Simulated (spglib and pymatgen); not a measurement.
Total pair distribution g(r) of the ideal crystal, all pairs weighted alike, broadened by a Gaussian of σ = 0.08 Å:

```
r (Å) | g(r)
      2.6 |  0.00
      2.7 | # 0.14
      2.8 | ###### 1.29
      2.9 | ############ 2.55
      3.0 | ##### 1.06
      3.1 |  0.09
      3.2 |  0.08
      3.3 | ####### 1.57
      3.4 | ############################## 6.40
      3.5 | ########################## 5.51
      3.6 | ####### 1.52
      3.7 | ####### 1.56
      3.8 | #### 0.90
      3.9 | # 0.11
      4.0 |  0.00
      4.1 |  0.00
      4.2 |  0.00
      4.3 |  0.00
      4.4 |  0.00
      4.5 |  0.06
      4.6 | ### 0.72
      4.7 | ######### 1.91
      4.8 | ##### 1.13
      4.9 | ##### 1.00
      5.0 | ############ 2.50
      5.1 | ####### 1.50
      5.2 | # 0.19
      5.3 |  0.01
      5.4 |  0.00
      5.5 |  0.00
      5.6 |  0.03
      5.7 | # 0.32
      5.8 | ### 0.64
      5.9 | ## 0.43
      6.0 | ###### 1.37
```

Task: Pick the candidate that matches the pair distribution.
A. HgO, P3₂21 (No. 154), a = b = 3.7473 Å, c = 8.8990 Å, α = β = 90.00°, γ = 120.00°
B. HgTe, P3₁21 (No. 152), a = b = 4.6554 Å, c = 10.4232 Å, α = β = 90.00°, γ = 120.00°
C. HgSe, F-43m (No. 216), a = b = c = 6.1927 Å, α = β = γ = 90.00°
D. EuHg2, P6/mmm (No. 191), a = b = 5.0200 Å, c = 3.7197 Å, α = β = 90.00°, γ = 120.00°

Result: D, EuHg2, P6/mmm (No. 191), a = b = 5.0200 Å, c = 3.7197 Å, α = β = 90.00°, γ = 120.00°

Other candidates: HgTe, DFT-relaxed, Materials Project mp-358; HgSe, DFT-relaxed, Materials Project mp-820; HgO, DFT-relaxed, Materials Project mp-1077107.

The structure is the DFT-relaxed one (GGA, GGA+U or r2SCAN) of Materials Project entry mp-20719. Analysis: spglib and pymatgen, 0.01 Å.
